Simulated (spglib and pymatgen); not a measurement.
Nb$_{2}$FeB$_{2}$ in P4/mbm

Space group P4/mbm (No. 127); a = 5.7565 Å, b = 5.7565 Å, c = 3.4040 Å, α = 90.00°, β = 90.00°, γ = 90.00°

```json
[
 {"atom": "Nb", "site": "4h", "symmetry": "m.2m", "x": "0.1797", "y": "0.3203", "z": "0.5000"},
 {"atom": "Fe", "site": "2a", "symmetry": "4/m..", "x": "0.0000", "y": "0.0000", "z": "0.0000"},
 {"atom": "B", "site": "4g", "symmetry": "m.2m", "x": "0.3853", "y": "0.1147", "z": "0.0000"}
]
```

**Question.** Do the factor-group analysis of the Γ-point phonons.

**Answer.** Point group 4/mmm, 10 atoms in the primitive cell, 30 modes. Γ = 2A1g + 2A2g + 2B1g + 2B2g + 2Eg + A1u + 3A2u + 2B1u + 6Eu. Acoustic: A2u + Eu. IR active: 2A2u + 5Eu. Raman active: 2A1g + 2B1g + 2B2g + 2Eg. Silent: 2A2g + A1u + 2B1u. (Labels as in phonopy's character tables, standard setting.)

Structure: Materials Project mp-1086660, relaxed with DFT. Worked out with spglib and pymatgen to 0.01 Å.
